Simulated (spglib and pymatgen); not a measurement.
# PrTl(MoO4)2 in P4/nnc

Space group P4/nnc, origin choice 1 (No. 126); a = b = 6.4151 Å, c = 9.7643 Å, α = β = γ = 90.00°

```tsv
atom	site	symmetry	x	y	z
Pr	2a	422	0.0000	0.0000	0.0000
Tl	2b	422	0.0000	0.0000	0.5000
Mo	4d	-4..	0.0000	0.5000	0.2500
O	16k	1	0.3072	0.1147	0.1396
```

The cell is strained by +3 % along [001]; perpendicular directions and fractional coordinates are kept.

What space group results, and how do the sites split?

Tetragonal, point group 4/mmm (order 16, from 16), Pearson symbol tP24. Sites in one of the equivalent settings:

Space group P4/nnc, origin choice 1 (No. 126); a = b = 6.4151 Å, c = 10.0572 Å, α = β = γ = 90.00°

```json
[
 {"atom": "Pr", "site": "2a", "symmetry": "422", "x": "0.0000", "y": "0.0000", "z": "0.0000"},
 {"atom": "Tl", "site": "2b", "symmetry": "422", "x": "0.0000", "y": "0.0000", "z": "0.5000"},
 {"atom": "Mo", "site": "4d", "symmetry": "-4..", "x": "0.0000", "y": "0.5000", "z": "0.2500"},
 {"atom": "O", "site": "16k", "symmetry": "1", "x": "0.3072", "y": "0.1147", "z": "0.1396"}
]
```

Coordinates from mp-17729 of the Materials Project (computed, not measured). By spglib and pymatgen, symprec 0.01 Å.
